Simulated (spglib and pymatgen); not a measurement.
Simulated powder pattern, Co Kα, λ = 1.79026 Å (kinematic, ideal powder, no thermal factors, no anomalous dispersion; the 14 strongest lines at most, above 1 %, up to 2θ = 90°):

```json
[
 {"2θ (°)": "27.11", "I/Imax (%)": "21"},
 {"2θ (°)": "27.28", "I/Imax (%)": "16"},
 {"2θ (°)": "30.42", "I/Imax (%)": "26"},
 {"2θ (°)": "37.39", "I/Imax (%)": "17"},
 {"2θ (°)": "38.83", "I/Imax (%)": "100"},
 {"2θ (°)": "39.94", "I/Imax (%)": "16"},
 {"2θ (°)": "40.00", "I/Imax (%)": "24"},
 {"2θ (°)": "55.90", "I/Imax (%)": "14"},
 {"2θ (°)": "56.27", "I/Imax (%)": "14"},
 {"2θ (°)": "57.80", "I/Imax (%)": "16"},
 {"2θ (°)": "63.16", "I/Imax (%)": "20"},
 {"2θ (°)": "71.26", "I/Imax (%)": "11"},
 {"2θ (°)": "71.87", "I/Imax (%)": "21"},
 {"2θ (°)": "76.76", "I/Imax (%)": "11"}
]
```

**Question.** Which structure gives this pattern?
A. Er4Zr3O12, P-1 (No. 2), a = 6.2840 Å, b = 6.3200 Å, c = 6.4721 Å, α = 99.81°, β = 98.75°, γ = 99.53°
B. ErFeO3, Pnma (No. 62), a = 5.5855 Å, b = 7.5929 Å, c = 5.2348 Å, α = β = γ = 90.00°
C. FePO4, P6₄22 (No. 181), a = b = 5.3138 Å, c = 11.7111 Å, α = β = 90.00°, γ = 120.00°
D. CaFeO3, P2₁/c (No. 14), a = 5.3710 Å, b = 5.5028 Å, c = 9.2729 Å, α = γ = 90.00°, β = 124.22°

**Answer.** B, ErFeO3, Pnma (No. 62), a = 5.5855 Å, b = 7.5929 Å, c = 5.2348 Å, α = β = γ = 90.00°

Other candidates: Er4Zr3O12, DFT-relaxed, Materials Project mp-1225650; CaFeO3, DFT-relaxed, Materials Project mp-1272846; FePO4, DFT-relaxed, Materials Project mp-19752.

Structure: Materials Project mp-19935, relaxed with DFT. (spglib and pymatgen; tolerance 0.01 Å.)
